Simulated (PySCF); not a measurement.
Cl₂GeH, SMILES [GeH]([Cl])[Cl] (connectivity only; charge and spin as stated), charge +1, multiplicity 1. Atoms are numbered in the order given.

```xyz
4

Cl     0.0000     1.7524     0.5429
Ge     0.0000     0.0000    -0.5134
Cl     0.0000    -1.7524     0.5429
H      0.0000     0.0000    -2.0325
```
Charge +1, spin multiplicity 1.

Coordinates come from a r2SCAN-D4/def2-TZVP optimisation. The spin state was assumed, not searched. The isomer is the one that the SMILES or the coordinates give; other isomers of the formula were not compared.

Two levels are set side by side: PBE/pcSseg-2 (PySCF) and B3LYP/pcSseg-2 (PySCF). GIAO shifts against GeH4 (⁷³Ge), HCl (³⁵Cl), TMS (¹H) at the same level; non-relativistic, no solvent, atoms listed together averaged. Without spin–orbit terms, shifts of atoms bonded to Cl or Br come out too high at both levels. Differences are taken from unrounded values.

| quantity | B3LYP | PBE | PBE minus B3LYP |
|---|---|---|---|
| δ(³⁵Cl) of Cl1, Cl3 (ppm) | 447.0 | 488.1 | 41.0 |
| δ(⁷³Ge) of Ge2 (ppm) | 753.9 | 746.2 | -7.8 |
| δ(¹H) of H4 (ppm) | 9.49 | 9.66 | 0.17 |

Rough cost on one machine, each run with all the roots and properties that it gave: B3LYP against PBE within a factor of 2.
